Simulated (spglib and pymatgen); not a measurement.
## SrNb2O6 structure problem

```cif
data_Nb8O24Sr4
_chemical_formula_sum 'Sr4 Nb8 O24'
_space_group_name_H-M_alt 'P21/c'
_space_group_IT_number 14
_space_group_name_Hall '-P 2ybc'
_cell_length_a 7.73781
_cell_length_b 5.63239
_cell_length_c 11.16099
_cell_angle_alpha 90.000
_cell_angle_beta 90.283
_cell_angle_gamma 90.000
loop_
_atom_site_label
_atom_site_type_symbol
_atom_site_symmetry_multiplicity
_atom_site_Wyckoff_symbol
_atom_site_fract_x
_atom_site_fract_y
_atom_site_fract_z
_atom_site_occupancy
Sr1 Sr 4 e 0.24990 0.46460 0.03940 1
Nb1 Nb 4 e 0.00950 0.97450 0.14410 1
Nb2 Nb 4 e 0.47780 0.46810 0.35700 1
O1 O 4 e 0.24790 0.35320 0.37200 1
O2 O 4 e 0.25170 0.03380 0.14590 1
O3 O 4 e 0.55330 0.14070 0.28770 1
O4 O 4 e 0.96490 0.22040 0.02610 1
O5 O 4 e 0.53470 0.22120 0.02590 1
O6 O 4 e 0.05050 0.63560 0.21150 1
```

**Question.** With the formal charges Sr +2, Nb +5, O -2, give the electrostatic site potentials and the Ewald energy per formula unit.

**Answer.** Ewald energy -425.92 eV per SrNb2O6 (-41095 kJ/mol). Potentials: Sr (4e) -22.14 V, Nb (4e at 0.009, 0.975, 0.144) -50.82 V, Nb (4e at 0.478, 0.468, 0.357) -50.96 V, O (4e at 0.248, 0.353, 0.372) 25.10 V, O (4e at 0.252, 0.034, 0.146) 24.94 V, O (4e at 0.553, 0.141, 0.288) 25.12 V, O (4e at 0.965, 0.220, 0.026) 24.50 V, O (4e at 0.535, 0.221, 0.026) 24.44 V, O (4e at 0.050, 0.636, 0.212) 25.23 V (zero of potential: the cell average). This is the point-charge term alone, without repulsion, polarisation or covalency.

The structure is the DFT-relaxed one (GGA, GGA+U or r2SCAN) of Materials Project entry mp-4591. Worked out with spglib and pymatgen to 0.01 Å.
